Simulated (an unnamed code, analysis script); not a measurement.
# Collinear and non-collinear states of NbCrP

Aim: rank collinear and non-collinear patterns of moments in one cell of NbCrP.

Method: PBE, PAW set soft_1, in the unnamed code.

Most raw output is cut from this account.

**1. The structure**

Symmetry: Pnma, No. 62, orthorhombic system. Conventional cell: a = 6.288 Å, b = 3.536 Å, c = 7.421 Å, α = 90.00°, β = 90.00°, γ = 90.00°. Nb has 5 P at 2.61 to 2.71 Å and 4 Cr at 2.83 to 2.86 Å nearest. Cr has 4 P at 2.33 to 2.42 Å and 2 Cr at 2.69 Å and 4 Nb at 2.83 to 2.86 Å nearest. P has 4 Cr at 2.33 to 2.42 Å and 5 Nb at 2.61 to 2.71 Å nearest. Farther neighbours are not listed.

The cell comes from the Materials Project, a database of computed structures, and the real compound, where it exists, may take another one.

The cell of this run holds 12 atoms, 4 of them with a starting moment; values «a cell» refer to the cell of the run in question.

**2. The collinear state**

A collinear run comes first: it shows whether moments survive, and how large they are.

input.yaml

```yaml
crystal:
  lattice:
    - [0.0, -3.53608222, 0.0]
    - [-6.2884547106, 0.0, 0.0]
    - [0.0, 0.0, -7.4213666007]
  atoms:
    - { symbol: Nb, position: [0.75, 0.46994424, 0.17329422] }
    - { symbol: Nb, position: [0.75, 0.96994424, 0.32670578] }
    - { symbol: Nb, position: [0.25, 0.03005576, 0.67329423] }
    - { symbol: Nb, position: [0.25, 0.53005576, 0.82670577] }
    - { symbol: Cr, position: [0.25, 0.64297844, 0.43779338], spin: 2.5 }
    - { symbol: Cr, position: [0.75, 0.85702156, 0.93779338], spin: 2.5 }
    - { symbol: Cr, position: [0.25, 0.14297844, 0.06220662], spin: 2.5 }
    - { symbol: Cr, position: [0.75, 0.35702156, 0.56220662], spin: 2.5 }
    - { symbol: P, position: [0.75, 0.73009268, 0.62941959] }
    - { symbol: P, position: [0.75, 0.23009268, 0.87058041] }
    - { symbol: P, position: [0.25, 0.26990732, 0.37058041] }
    - { symbol: P, position: [0.25, 0.76990732, 0.12941959] }
magnetization:
  spin_polarized: true
kpoints:
  mp_grid: { grid: [6, 4, 4] }
hamiltonian:
  xc: pbe
  pseudopotentials: { kind: paw, paw: { folder: soft_1 } }
scf:
  occupations: { method: fermi_dirac, width: 0.05 }
  max_iter: 120
  convergence: { dr2_threshold: 1.0e-08 }
  lower_state_search: "off"
output:
  write_density: true
  write_potential: true
  elf: true
  volumetric_format: npy
```

The run is started by

```
$ dft run input.yaml --threads 2 --pin off --max-ram 5632MiB --backend cpu --events-out ev --progress --plain --runs-dir out
```

It took 95 s on 2 threads of Intel Xeon at 2.70GHz, shared host; peak memory 0.93 GiB.

Spin moment in the atom's sphere by atom:

```
atom  spin moment in the atom's sphere (μB)
 Nb1                                  -0.01
 Nb2                                  -0.01
 Nb3                                  -0.01
 Nb4                                  -0.01
 Cr5                                   1.27
 Cr6                                   1.27
 Cr7                                   1.27
 Cr8                                   1.27
  P9                                  -0.01
 P10                                  -0.01
 P11                                  -0.01
 P12                                  -0.01
```

Tables count atoms from 1; parts of the log count from 0.

The run ends ferromagnetic, with a net moment of 5.75 μB a cell. Only this order was typed.

Spin density in the bc plane at fractional x = 0.250, with atoms of Nb and Cr and P within 0.2 Å of it.

Ten even steps from '0' (0.0 e/Å³) to '9' (1.7 e/Å³), each cell a mean:
```
00100000000000000
00000000000000000
00000000000000000
00000000000000000
00000000000000000
00000000000000000
00000000000000000
00000000000000000
00000000000000000
00000000002210000
00000000026831000
00000000026731000
00000000001210000
00000000000000000
00000000000000000
00000000000000000
00110000000000000
02541000000000000
14972000000000000
02531000000000000
```
Columns run along b (6.3 Å), rows up along c (7.4 Å). Atoms in or near the plane, at fractional coordinates: Nb at (0.03, 0.67), Nb at (0.53, 0.83), Cr at (0.64, 0.44), Cr at (0.14, 0.06), P at (0.27, 0.37), P at (0.77, 0.13).

Valence density in the bc plane at fractional x = 0.250, with atoms of Nb and Cr and P within 0.2 Å of it. It is the smooth field of the valence electrons, not physical close to the nuclei.

Ten steps, logarithmic in the rise over the least value, from '0' (0 e/Å³) to '9' (18 e/Å³), each cell a mean:
```
13432001221111000
01110013564200000
00000025776410000
22100025776410001
55310014665300024
76520002343100136
77520000111000146
66420000000000135
44210000012210013
11111110136651000
00122221269973000
01221222269973000
01220122136652000
01222221112221100
00122221001122110
01121110001222221
13542100001221221
36874100001210222
48996100001222221
36874100001122211
```
Columns run along b (6.3 Å), rows up along c (7.4 Å). Atoms in or near the plane, at fractional coordinates: Nb at (0.03, 0.67), Nb at (0.53, 0.83), Cr at (0.64, 0.44), Cr at (0.14, 0.06), P at (0.27, 0.37), P at (0.77, 0.13).

ELF in the bc plane at fractional x = 0.250, with atoms of Nb and Cr and P within 0.2 Å of it. It is the smooth field of the valence electrons, not physical close to the nuclei.

Values, 11 rows by 16 columns, each cell a mean:
```
0.22 0.22 0.25 0.21 0.21 0.27 0.24 0.37 0.47 0.39 0.22 0.29 0.44 0.41 0.35 0.31
0.25 0.24 0.23 0.26 0.27 0.16 0.40 0.71 0.41 0.59 0.61 0.20 0.28 0.35 0.27 0.23
0.59 0.61 0.37 0.16 0.24 0.18 0.27 0.59 0.60 0.67 0.47 0.16 0.24 0.21 0.22 0.49
0.36 0.58 0.64 0.21 0.27 0.34 0.24 0.21 0.26 0.26 0.21 0.24 0.26 0.15 0.42 0.72
0.59 0.52 0.28 0.23 0.37 0.37 0.33 0.32 0.26 0.22 0.22 0.20 0.24 0.26 0.25 0.48
0.23 0.29 0.49 0.65 0.63 0.64 0.58 0.30 0.21 0.52 0.70 0.55 0.22 0.23 0.35 0.28
0.36 0.58 0.73 0.34 0.07 0.27 0.72 0.44 0.22 0.56 0.74 0.58 0.25 0.24 0.38 0.35
0.31 0.53 0.72 0.58 0.37 0.50 0.70 0.51 0.26 0.22 0.26 0.30 0.42 0.52 0.43 0.30
0.29 0.25 0.30 0.40 0.54 0.60 0.48 0.32 0.32 0.49 0.68 0.66 0.53 0.61 0.67 0.48
0.20 0.46 0.63 0.48 0.22 0.27 0.37 0.32 0.35 0.59 0.73 0.28 0.02 0.21 0.71 0.48
0.23 0.61 0.80 0.64 0.26 0.21 0.38 0.32 0.27 0.38 0.60 0.66 0.56 0.63 0.64 0.31
```
Columns run along b (6.3 Å), rows up along c (7.4 Å). Atoms in or near the plane, at fractional coordinates: Nb at (0.03, 0.67), Nb at (0.53, 0.83), Cr at (0.64, 0.44), Cr at (0.14, 0.06), P at (0.27, 0.37), P at (0.77, 0.13).

**3. Denser mesh**

Levels at the Fermi energy are partly filled, so moments and energy differences can hang on the k-mesh, and the state is solved again on a denser one.

input.yaml

```yaml
crystal:
  lattice:
    - [0.0, -3.53608222, 0.0]
    - [-6.2884547106, 0.0, 0.0]
    - [0.0, 0.0, -7.4213666007]
  atoms:
    - { symbol: Nb, position: [0.75, 0.46994424, 0.17329422] }
    - { symbol: Nb, position: [0.75, 0.96994424, 0.32670578] }
    - { symbol: Nb, position: [0.25, 0.03005576, 0.67329423] }
    - { symbol: Nb, position: [0.25, 0.53005576, 0.82670577] }
    - { symbol: Cr, position: [0.25, 0.64297844, 0.43779338], spin: 1.27 }
    - { symbol: Cr, position: [0.75, 0.85702156, 0.93779338], spin: 1.27 }
    - { symbol: Cr, position: [0.25, 0.14297844, 0.06220662], spin: 1.27 }
    - { symbol: Cr, position: [0.75, 0.35702156, 0.56220662], spin: 1.27 }
    - { symbol: P, position: [0.75, 0.73009268, 0.62941959] }
    - { symbol: P, position: [0.75, 0.23009268, 0.87058041] }
    - { symbol: P, position: [0.25, 0.26990732, 0.37058041] }
    - { symbol: P, position: [0.25, 0.76990732, 0.12941959] }
magnetization:
  spin_polarized: true
kpoints:
  mp_grid: { grid: [11, 6, 5] }
hamiltonian:
  xc: pbe
  pseudopotentials: { kind: paw, paw: { folder: soft_1 } }
scf:
  occupations: { method: fermi_dirac, width: 0.05 }
  max_iter: 120
  convergence: { dr2_threshold: 1.0e-08 }
  lower_state_search: "off"
basis:
  ecutwfc: 420.0
checkpoint:
  read: start
  write: ck
  compress: false
  write_wavefunctions: false
  write_every: 100000
```

The run is started by

```
$ dft run input.yaml --threads 4 --pin off --max-ram 11264MiB --backend cpu --events-out ev --progress --plain --runs-dir out
```

Run time: 34 s. Hardware: 4 threads; peak memory 1.5 GiB.

Spin moment in the atom's sphere by atom:

| atom | spin moment in the atom's sphere (μB) |
| --- | --- |
| Nb1 | -0.01 |
| Nb2 | -0.01 |
| Nb3 | -0.01 |
| Nb4 | -0.01 |
| Cr5 | 1.27 |
| Cr6 | 1.27 |
| Cr7 | 1.27 |
| Cr8 | 1.27 |
| P9 | -0.01 |
| P10 | -0.01 |
| P11 | -0.01 |
| P12 | -0.01 |

The run ends ferromagnetic, with a net moment of 5.74 μB a cell, against 5.75 μB on the first mesh.

Signs and angles in the names of the patterns follow the order of the magnetic atoms in the input, which need not be their order in space.

In the spinor runs that follow the search for lower states is off.

**4. Start: ferro**

The parallel pattern comes first.

input.yaml, the sections that differ from step 3:

```yaml
crystal:
  lattice:
    - [0.0, -3.53608222, 0.0]
    - [-6.2884547106, 0.0, 0.0]
    - [0.0, 0.0, -7.4213666007]
  atoms:
    - { symbol: Nb, position: [0.75, 0.46994424, 0.17329422] }
    - { symbol: Nb, position: [0.75, 0.96994424, 0.32670578] }
    - { symbol: Nb, position: [0.25, 0.03005576, 0.67329423] }
    - { symbol: Nb, position: [0.25, 0.53005576, 0.82670577] }
    - { symbol: Cr, position: [0.25, 0.64297844, 0.43779338], spin: 1.27, spin_axis: [0.0, 0.0, 1.0] }
    - { symbol: Cr, position: [0.75, 0.85702156, 0.93779338], spin: 1.27, spin_axis: [0.0, 0.0, 1.0] }
    - { symbol: Cr, position: [0.25, 0.14297844, 0.06220662], spin: 1.27, spin_axis: [0.0, 0.0, 1.0] }
    - { symbol: Cr, position: [0.75, 0.35702156, 0.56220662], spin: 1.27, spin_axis: [0.0, 0.0, 1.0] }
    - { symbol: P, position: [0.75, 0.73009268, 0.62941959] }
    - { symbol: P, position: [0.75, 0.23009268, 0.87058041] }
    - { symbol: P, position: [0.25, 0.26990732, 0.37058041] }
    - { symbol: P, position: [0.25, 0.76990732, 0.12941959] }
magnetization:
  noncollinear: true
# kpoints, hamiltonian, scf, basis: as in step 3
# checkpoint: removed
```

The run is started by

```
$ dft run input.yaml --threads 2 --pin off --max-ram 5632MiB --backend cpu --events-out ev --progress --plain --runs-dir out
```

The job ended after 7.8 min (2 threads; peak memory 2.8 GiB).

It ends ferromagnetic; the largest site carries 1.27 μB.

Spin moment in the atom's sphere by atom:

```csv
atom,x (μB),y (μB),z (μB),size
Nb1,0.00,0.00,-0.01,0.01
Nb2,0.00,0.00,-0.01,0.01
Nb3,0.00,0.00,-0.01,0.01
Nb4,0.00,0.00,-0.01,0.01
Cr5,0.00,0.00,1.27,1.27
Cr6,0.00,0.00,1.27,1.27
Cr7,0.00,0.00,1.27,1.27
Cr8,0.00,0.00,1.27,1.27
P9,0.00,0.00,-0.01,0.01
P10,0.00,0.00,-0.01,0.01
P11,0.00,0.00,-0.01,0.01
P12,0.00,0.00,-0.01,0.01
```

**5. Start: tetrahedral**

A symmetric pattern; a run keeps it where it is stationary.

input.yaml, the sections that differ from step 4:

```yaml
crystal:
  lattice:
    - [0.0, -3.53608222, 0.0]
    - [-6.2884547106, 0.0, 0.0]
    - [0.0, 0.0, -7.4213666007]
  atoms:
    - { symbol: Nb, position: [0.75, 0.46994424, 0.17329422] }
    - { symbol: Nb, position: [0.75, 0.96994424, 0.32670578] }
    - { symbol: Nb, position: [0.25, 0.03005576, 0.67329423] }
    - { symbol: Nb, position: [0.25, 0.53005576, 0.82670577] }
    - { symbol: Cr, position: [0.25, 0.64297844, 0.43779338], spin: 1.27, spin_axis: [0.57735, 0.57735, 0.57735] }
    - { symbol: Cr, position: [0.75, 0.85702156, 0.93779338], spin: 1.27, spin_axis: [0.57735, -0.57735, -0.57735] }
    - { symbol: Cr, position: [0.25, 0.14297844, 0.06220662], spin: 1.27, spin_axis: [-0.57735, 0.57735, -0.57735] }
    - { symbol: Cr, position: [0.75, 0.35702156, 0.56220662], spin: 1.27, spin_axis: [-0.57735, -0.57735, 0.57735] }
    - { symbol: P, position: [0.75, 0.73009268, 0.62941959] }
    - { symbol: P, position: [0.75, 0.23009268, 0.87058041] }
    - { symbol: P, position: [0.25, 0.26990732, 0.37058041] }
    - { symbol: P, position: [0.25, 0.76990732, 0.12941959] }
output:
  write_density: true
  write_potential: true
  elf: true
  volumetric_format: npy
# kpoints, hamiltonian, scf, basis, magnetization: as in step 4
```

Elapsed: 16 min, on 2 threads; peak memory 2.8 GiB.

It ends coplanar compensated; the largest site carries 1.09 μB.

Spin moment in the atom's sphere by atom:

```
atom  x (μB)  y (μB)  z (μB)  size
 Nb1    0.01    0.00   -0.01  0.01
 Nb2   -0.01    0.00    0.01  0.01
 Nb3    0.01    0.00    0.01  0.01
 Nb4   -0.01    0.00   -0.01  0.01
 Cr5    0.84    0.00    0.69  1.09
 Cr6    0.84    0.00   -0.69  1.09
 Cr7   -0.84    0.00   -0.69  1.09
 Cr8   -0.84    0.00    0.69  1.09
  P9    0.00    0.00    0.00  0.00
 P10    0.00    0.00    0.00  0.00
 P11    0.00    0.00    0.00  0.00
 P12    0.00    0.00    0.00  0.00
```

**6. Start: collinear ++--**

input.yaml, the sections that differ from step 5:

```yaml
crystal:
  lattice:
    - [0.0, -3.53608222, 0.0]
    - [-6.2884547106, 0.0, 0.0]
    - [0.0, 0.0, -7.4213666007]
  atoms:
    - { symbol: Nb, position: [0.75, 0.46994424, 0.17329422] }
    - { symbol: Nb, position: [0.75, 0.96994424, 0.32670578] }
    - { symbol: Nb, position: [0.25, 0.03005576, 0.67329423] }
    - { symbol: Nb, position: [0.25, 0.53005576, 0.82670577] }
    - { symbol: Cr, position: [0.25, 0.64297844, 0.43779338], spin: 1.27, spin_axis: [0.0, 0.0, 1.0] }
    - { symbol: Cr, position: [0.75, 0.85702156, 0.93779338], spin: 1.27, spin_axis: [0.0, 0.0, 1.0] }
    - { symbol: Cr, position: [0.25, 0.14297844, 0.06220662], spin: 1.27, spin_axis: [0.0, 0.0, -1.0] }
    - { symbol: Cr, position: [0.75, 0.35702156, 0.56220662], spin: 1.27, spin_axis: [0.0, 0.0, -1.0] }
    - { symbol: P, position: [0.75, 0.73009268, 0.62941959] }
    - { symbol: P, position: [0.75, 0.23009268, 0.87058041] }
    - { symbol: P, position: [0.25, 0.26990732, 0.37058041] }
    - { symbol: P, position: [0.25, 0.76990732, 0.12941959] }
# kpoints, hamiltonian, scf, basis, magnetization: as in step 5
# output: removed
```

The job ended after 6.5 min (2 threads; peak memory 2.8 GiB).

It ends antiferromagnetic; the largest site carries 1.09 μB.

Spin moment in the atom's sphere by atom:

```csv
atom,x (μB),y (μB),z (μB),size
Nb1,0.00,0.00,0.01,0.01
Nb2,0.00,0.00,-0.01,0.01
Nb3,0.00,0.00,0.01,0.01
Nb4,0.00,0.00,-0.01,0.01
Cr5,0.00,0.00,1.09,1.09
Cr6,0.00,0.00,1.09,1.09
Cr7,0.00,0.00,-1.09,1.09
Cr8,0.00,0.00,-1.09,1.09
P9,0.00,0.00,-0.01,0.01
P10,0.00,0.00,0.01,0.01
P11,0.00,0.00,0.01,0.01
P12,0.00,0.00,-0.01,0.01
```

**7. Start: random 1**

Random directions favour no pattern, so the moments can find one that was not thought of.

input.yaml, the sections that differ from step 6:

```yaml
crystal:
  lattice:
    - [0.0, -3.53608222, 0.0]
    - [-6.2884547106, 0.0, 0.0]
    - [0.0, 0.0, -7.4213666007]
  atoms:
    - { symbol: Nb, position: [0.75, 0.46994424, 0.17329422] }
    - { symbol: Nb, position: [0.75, 0.96994424, 0.32670578] }
    - { symbol: Nb, position: [0.25, 0.03005576, 0.67329423] }
    - { symbol: Nb, position: [0.25, 0.53005576, 0.82670577] }
    - { symbol: Cr, position: [0.25, 0.64297844, 0.43779338], spin: 1.27, spin_axis: [-0.310185, 0.727118, 0.612442] }
    - { symbol: Cr, position: [0.75, 0.85702156, 0.93779338], spin: 1.27, spin_axis: [0.976267, -0.187769, 0.107913] }
    - { symbol: Cr, position: [0.25, 0.14297844, 0.06220662], spin: 1.27, spin_axis: [0.160553, -0.908604, -0.385567] }
    - { symbol: Cr, position: [0.75, 0.35702156, 0.56220662], spin: 1.27, spin_axis: [-0.984094, -0.051464, 0.170032] }
    - { symbol: P, position: [0.75, 0.73009268, 0.62941959] }
    - { symbol: P, position: [0.75, 0.23009268, 0.87058041] }
    - { symbol: P, position: [0.25, 0.26990732, 0.37058041] }
    - { symbol: P, position: [0.25, 0.76990732, 0.12941959] }
# kpoints, hamiltonian, scf, basis, magnetization: as in step 6
```

Wall time 77 min (2 threads); peak memory 5.3 GiB.

The run was cut off at the time left to it in the session, and no result is taken from it.

**8. Start: collinear +-+-**

input.yaml, the sections that differ from step 7:

```yaml
crystal:
  lattice:
    - [0.0, -3.53608222, 0.0]
    - [-6.2884547106, 0.0, 0.0]
    - [0.0, 0.0, -7.4213666007]
  atoms:
    - { symbol: Nb, position: [0.75, 0.46994424, 0.17329422] }
    - { symbol: Nb, position: [0.75, 0.96994424, 0.32670578] }
    - { symbol: Nb, position: [0.25, 0.03005576, 0.67329423] }
    - { symbol: Nb, position: [0.25, 0.53005576, 0.82670577] }
    - { symbol: Cr, position: [0.25, 0.64297844, 0.43779338], spin: 1.27, spin_axis: [0.0, 0.0, 1.0] }
    - { symbol: Cr, position: [0.75, 0.85702156, 0.93779338], spin: 1.27, spin_axis: [0.0, 0.0, -1.0] }
    - { symbol: Cr, position: [0.25, 0.14297844, 0.06220662], spin: 1.27, spin_axis: [0.0, 0.0, 1.0] }
    - { symbol: Cr, position: [0.75, 0.35702156, 0.56220662], spin: 1.27, spin_axis: [0.0, 0.0, -1.0] }
    - { symbol: P, position: [0.75, 0.73009268, 0.62941959] }
    - { symbol: P, position: [0.75, 0.23009268, 0.87058041] }
    - { symbol: P, position: [0.25, 0.26990732, 0.37058041] }
    - { symbol: P, position: [0.25, 0.76990732, 0.12941959] }
# kpoints, hamiltonian, scf, basis, magnetization: as in step 7
```

The job ended after 6 min (2 threads; peak memory 2.8 GiB).

It ends antiferromagnetic; the largest site carries 0.909 μB.

**9. Start: random 2**

input.yaml, the sections that differ from step 8:

```yaml
crystal:
  lattice:
    - [0.0, -3.53608222, 0.0]
    - [-6.2884547106, 0.0, 0.0]
    - [0.0, 0.0, -7.4213666007]
  atoms:
    - { symbol: Nb, position: [0.75, 0.46994424, 0.17329422] }
    - { symbol: Nb, position: [0.75, 0.96994424, 0.32670578] }
    - { symbol: Nb, position: [0.25, 0.03005576, 0.67329423] }
    - { symbol: Nb, position: [0.25, 0.53005576, 0.82670577] }
    - { symbol: Cr, position: [0.25, 0.64297844, 0.43779338], spin: 1.27, spin_axis: [-0.243792, 0.885632, 0.395249] }
    - { symbol: Cr, position: [0.75, 0.85702156, 0.93779338], spin: 1.27, spin_axis: [0.783754, -0.598806, -0.164803] }
    - { symbol: Cr, position: [0.25, 0.14297844, 0.06220662], spin: 1.27, spin_axis: [-0.950268, 0.280594, -0.135123] }
    - { symbol: Cr, position: [0.75, 0.35702156, 0.56220662], spin: 1.27, spin_axis: [-0.250875, 0.641708, 0.724757] }
    - { symbol: P, position: [0.75, 0.73009268, 0.62941959] }
    - { symbol: P, position: [0.75, 0.23009268, 0.87058041] }
    - { symbol: P, position: [0.25, 0.26990732, 0.37058041] }
    - { symbol: P, position: [0.25, 0.76990732, 0.12941959] }
# kpoints, hamiltonian, scf, basis, magnetization: as in step 8
```

Elapsed: 35 min, on 2 threads; peak memory 5.3 GiB; 69 min of CPU time.

It ends ferromagnetic; the largest site carries 1.27 μB.

**10. The textures side by side**

The last two columns average e·e over the pairs of the two nearest shells of magnetic atoms: 1 is parallel, −1 opposed.

The states reached:

```csv
start,final state,energy (meV/magnetic atom),net moment (μB/cell),mean moment (μB),least moment (μB),typed angles to the first (deg),final angles to the first (deg),triple product of the first three,"mean cosine, nearest magnetic neighbours",second shell
ferro,ferromagnetic,0,5.744,1.272,1.272,0 0 0,0 0 0,0,1,1
tetrahedral,coplanar compensated,28.31,0,1.093,1.093,109 109 109,79 180 101,0.001,-0.19,1
collinear ++--,antiferromagnetic,29.15,0,1.087,1.087,0 180 180,0 180 180,0,-1,1
collinear +-+-,antiferromagnetic,45.26,0,0.9087,0.9087,180 0 180,180 0 180,0,-1,1
random 2,ferromagnetic,0,5.744,1.272,1.272,142 65 24,0 0 0,0,1,1
```

**11. What came out**

```yaml
lowest_state_found: ferromagnetic
mean_cosine_between_nearest_magnetic_neighbours_there: 1.0
net_moment_of_the_lowest_state: 5.74 μB a cell
mean_moment_in_the_lowest_state: 1.27 μB
```

What this shows: The lowest state found is ferromagnetic, reached from the start «ferro», 28.3 meV a magnetic atom under the next one (coplanar compensated). 2 of the 5 converged starts end within 0.1 meV of the lowest. 2 starts left the typed angles, so their energies belong to the state reached. No result came from «random 1». Without spin–orbit coupling only the angles between moments count. Only the listed patterns were tried. The 6 spinor runs took 2.5 h of wall time, added up. Energies are free energies at a smearing of 0.05 eV, and with partly filled levels differences shift, at times strongly, as the smearing goes to zero. In doubt: the program's search for lower states was switched off, so a lower magnetic state than those reached may exist.

[Logs and program files are shortened in this print: banners, set-up blocks, solver, clock and traceback lines can be left out without a mark of their own.]

[Logs are printed without paths, hosts, clocks, repeated set-up lines and the standing remarks that a program may print on its own settings, such as how far it seeks lower states.]

[Hosts, paths, dates, database ids (printed as entryN), source tags and the programs' standing remarks are cut or masked in the printed files.]
